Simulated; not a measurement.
**Unnamed-code run on Ni (Fm-3m, 1 atom in the cell): self-consistent single point**

Computed with PBE, PAW files (plane waves; the unnamed code).

Input as run:

Input for the unnamed code:
```yaml
# Ni
crystal:
  lattice:
    - [0.00000000, 1.75472000, 1.75472000]
    - [1.75472000, 0.00000000, 1.75472000]
    - [1.75472000, 1.75472000, 0.00000000]
  atoms:
    - { symbol: Ni, position: [0.00000000, 0.00000000, 0.00000000], spin: 1.0 }
basis:
  ecutwfc: 420.0 eV
kpoints:
  mp_grid:
    grid: [16, 16, 16]
hamiltonian:
  xc: pbe
  pseudopotentials:
    paw: { folder: ./paw }
    kind: paw
magnetization:
  spin_polarized: true
scf:
  occupations:
    method: gaussian
    width: 0.1 eV
output:
  forces: true
  eigenvalues: true
  stress: true
```

Log, with long lists cut:

```
WARN dft: RAYON_NUM_THREADS=1 ignored (pool sized by the plan → 1); use --threads N
Pseudopotentials: kind: paw
Pseudopotential: Ni, paw, valence charge 18
Crystal: 1 atoms, lattice volume = 10.806 Å³
Basis set: ecut = 420 eV, 181 PW (Γ), exchange–correlation on 36×36×36 points (8 copies of the dense FFT grid, shifted against one another)
Bands: 14, of which v1, the nominal top of the filled ones, is band 9 counted from 1 (8 counted from 0)
Symmetry: 48 space group operations
Space group: Fm-3m (ITA 225), of the structure as read, at distance tolerance 2.2e-5 Å
Magnetic group: BNS 225.116 (UNI 1618), of the structure as read, at distance tolerance 2.2e-5 Å
k-points: 145 of 4096
Initial density: superposition of atomic densities (chi_scale 0.1, normalization cell)
Starting moments: Σ|m| = 1 μB on 1 of 1 site
Initial wavefunctions: pseudopotential atomic-orbital guess
Eigensolver: davidson
Functional: x = pbe(κ = 0.804, μ = 0.2195149727645171), c = pbe(β = 0.06672455060314922)
SCF iter   1: F=—  HF=-5839.102336 eV  |F-HF|=—  |Δ(HF+E_count)|=         —  Δρ=6.17e-2 (↑4.74e-2 ↓6.17e-2)  dr2=7.15e-1  dr2_m=1.07e-2  M=0.859 μB ∫|m|=0.916 μB  β_m=0.30  ethr=3.10e-3  ⟨swp⟩=3.4  Hψ=17939  notcnv=0
Mixer restart at iter 1: flushing history
all-band conjugate gradients solve this SCF's bands
preconditioner: auto → none
SCF iter   2: F=—  HF=-5838.960154 eV  |F-HF|=—  |Δ(HF+E_count)|=   1.42e-1  Δρ=3.43e-2 (↑2.50e-2 ↓3.43e-2)  dr2=1.62e-1  dr2_m=9.17e-3  M=0.792 μB ∫|m|=0.853 μB  β_m=0.25  ethr=3.10e-3  ⟨swp⟩=2.6  Hψ=8468  notcnv=0  defer=150
SCF iter   3: F=—  HF=-5839.152578 eV  |F-HF|=—  |Δ(HF+E_count)|=   1.92e-1  Δρ=1.45e-2 (↑8.01e-3 ↓1.45e-2)  dr2=1.08e-2  dr2_m=6.24e-3  M=0.792 μB ∫|m|=0.858 μB  β_m=0.60  ethr=8.97e-4  ⟨swp⟩=2.6  Hψ=7005  notcnv=0  defer=149
SCF iter   4: F=—  HF=-5839.652034 eV  |F-HF|=—  |Δ(HF+E_count)|=   4.99e-1  Δρ=3.80e-2 (↑8.83e-3 ↓3.80e-2)  dr2=7.01e-2  dr2_m=4.83e-2  M=0.643 μB ∫|m|=0.731 μB  β_m=0.60  ethr=5.98e-5  ⟨swp⟩=2.1  Hψ=8421  notcnv=0  defer=144
SCF iter   5: F=—  HF=-5839.677569 eV  |F-HF|=—  |Δ(HF+E_count)|=   2.55e-2  Δρ=3.07e-2 (↑6.30e-3 ↓3.07e-2)  dr2=5.05e-2  dr2_m=2.90e-2  M=0.629 μB ∫|m|=0.717 μB  β_m=0.27  ethr=5.98e-5  ⟨swp⟩=1.1  Hψ=5498  notcnv=0  defer=142
SCF iter   6: F=—  HF=-5839.647076 eV  |F-HF|=—  |Δ(HF+E_count)|=   3.05e-2  Δρ=7.12e-3 (↑6.13e-3 ↓7.12e-3)  dr2=2.62e-4  dr2_m=4.09e-3  M=0.647 μB ∫|m|=0.731 μB  β_m=0.34  ethr=5.98e-5  ⟨swp⟩=2.3  Hψ=6551  notcnv=0  defer=120
SCF iter   7: F=—  HF=-5839.724730 eV  |F-HF|=—  |Δ(HF+E_count)|=   7.77e-2  Δρ=2.84e-3 (↑2.48e-3 ↓2.84e-3)  dr2=4.56e-5  dr2_m=6.92e-4  M=0.607 μB ∫|m|=0.699 μB  β_m=0.87  ethr=1.45e-6  ⟨swp⟩=2.4  Hψ=8995  notcnv=0  defer=165
SCF iter   8: F=—  HF=-5839.727872 eV  |F-HF|=—  |Δ(HF+E_count)|=   3.14e-3  Δρ=2.17e-3 (↑8.32e-4 ↓2.17e-3)  dr2=5.74e-4  dr2_m=4.71e-5  M=0.601 μB ∫|m|=0.692 μB  β_m=0.94  ethr=2.53e-7  ⟨swp⟩=2.0  Hψ=6736  notcnv=0  defer=165
SCF iter   9: F=-5839.728056 eV  HF=-5839.728063 eV  |F-HF|=6.55e-6  |Δ(HF+E_count)|=   1.91e-4  Δρ=4.86e-4 (↑4.86e-4 ↓1.65e-4)  dr2=8.66e-6  dr2_m=9.36e-6  M=0.600 μB ∫|m|=0.691 μB  β_m=0.97  ethr=2.53e-7  ⟨swp⟩=2.0  Hψ=6782  notcnv=0  defer=166
SCF iter  10: F=-5839.728059 eV  HF=-5839.728061 eV  |F-HF|=2.33e-6  |Δ(HF+E_count)|=   1.51e-6  Δρ=1.65e-4 (↑9.54e-5 ↓1.65e-4)  dr2=3.86e-6  dr2_m=1.84e-7  M=0.600 μB ∫|m|=0.691 μB  β_m=0.98  ethr=4.81e-8  ⟨swp⟩=1.0  Hψ=4068  notcnv=0  defer=166
SCF iter  11: F=-5839.728061 eV  HF=-5839.728061 eV  |F-HF|=1.40e-8  |Δ(HF+E_count)|=   2.75e-7  Δρ=4.06e-5 (↑4.06e-5 ↓1.83e-5)  dr2=3.42e-8  dr2_m=8.55e-8  M=0.600 μB ∫|m|=0.691 μB  β_m=0.99  ethr=2.14e-8  ⟨swp⟩=2.0  Hψ=5183  notcnv=0  defer=166
SCF iter  12: F=-5839.728061 eV  HF=-5839.728061 eV  |F-HF|=6.03e-9  |Δ(HF+E_count)|=   5.26e-9  Δρ=1.48e-5 (↑1.95e-6 ↓1.48e-5)  dr2=1.29e-8  dr2_m=6.16e-9  M=0.600 μB ∫|m|=0.691 μB  β_m=1.00  ethr=1.90e-10  ⟨swp⟩=2.1  Hψ=5528  notcnv=0  defer=166
SCF iter  13: F=-5839.728061 eV  HF=-5839.728061 eV  |F-HF|=1.57e-10  |Δ(HF+E_count)|=  1.36e-10  Δρ=1.08e-6 (↑6.27e-7 ↓1.08e-6)  dr2=1.58e-10  dr2_m=5.55e-12  M=0.600 μB ∫|m|=0.691 μB  ethr=7.15e-11  ⟨swp⟩=3.9  Hψ=14161  notcnv=0
SCF 1 converged in 13 iterations: F = -5839.728061 eV  dr2 = 1.58e-10
SCF converged after 13 iterations
Magnetization: 0.6005 μB (9.3002 up, 8.6998 down)
Absolute magnetization: 0.6918 μB (∫|ρ↑−ρ↓|, with the PAW one-centre terms)
Spin contamination: 0.0066 ħ² per cell (⟨S²⟩ above its minimum at these occupations)
Per-site moments (μB) at R_I (Å): [(0.6388732129967816, 1.0236388891440185)]
Free energy (F): -5839.728061 eV
Harris-Foulkes:  -5839.728061 eV  (|F-HF|=1.57e-10)
Internal energy: -5839.719812 eV  (E = F + TS)
E sigma→0 (E₀):  -5839.723936 eV
Entropy (-TS):   -0.008249 eV (-8.249 meV/atom)
Fermi energy:    18.117208 eV
--- Per-component energies (eV) ---
  E_band       = -285.846939
  E_kinetic    = 339.400488
  E_local      = -2725.657777  (includes V_loc(G=0)·N_el)
  E_nonlocal   = -117.628255
  E_hartree    = 1480.859441
  E_xc         = -112.934504
  E_vxc        = -145.718773  (∫ρ·V_xc dr)
  E_paw        = -1656.179138  (= ΣΔE_a)
  E_vpaw       = -597.961532  (= ΣTr[D̂ρ^β])
  E_aug_tail   = 0.001007  (compensation charges beyond the density's cutoff)
  E_ewald      = -3047.581075
  E_smearing   = -0.008249  (= −TS)
  E_closure    = 0.000000  (closes the sum)
  Σ components = -5839.728061   (vs F -5839.728061, Δ=0.00e0)
--- Forces (eV/Å), atoms counted from 1 ---
  atom   1  Ni    -0.00000000    -0.00000000    -0.00000000
  max |Σ_I F_I| component: 1.48e-31 eV/Å
--- Stress (GPa, compression-positive) ---
        1.400033       0.000000       0.000000
        0.000000       1.400033       0.000000
        0.000000      -0.000000       1.400033
  P = ⅓ Tr σ = 1.4000 GPa (14.000 kbar)
  The stress holds the Pulay correction. Without it, at fixed plane waves, as pw.x and ABINIT print it: P = 1.2861 GPa
--- Band table (eV; the first three rows and the last of 290) ---
  k-point 0 ↑: bands = ["-85.5531", "-45.8100", "-45.8100", "-45.8100", "8.9379", "15.6464", "15.6464", "15.6464", "16.8519", "16.8519", "41.6636", "45.6378", "45.6378", "45.6378"]
  k-point 1 ↑: bands = ["-85.5518", "-45.8187", "-45.8113", "-45.8113", "9.0918", "15.6061", "15.6812", "15.6812", "16.8372", "16.8372", "41.1528", "43.8115", "45.2375", "45.2375"]
  k-point 2 ↑: bands = ["-85.5480", "-45.8432", "-45.8148", "-45.8148", "9.5448", "15.5002", "15.7692", "15.7692", "16.8088", "16.8088", "38.8069", "42.7256", "44.5372", "44.5372"]
  k-point 144 ↓: bands = ["-84.6986", "-45.1750", "-45.1750", "-45.1102", "14.6405", "15.5747", "15.5747", "17.3194", "18.5015", "25.9750", "25.9750", "28.2118", "29.3096", "48.3139"]
```

The run converged in 13 iterations.

The starting cell has typed, rounded lattice constants, without a prior relaxation at this level. Its lattice was rescaled by up to half a per cent. With one magnetic atom in the cell only a parallel order is possible. The unnamed code's pressure includes its estimate of the finite-basis (Pulay) stress.
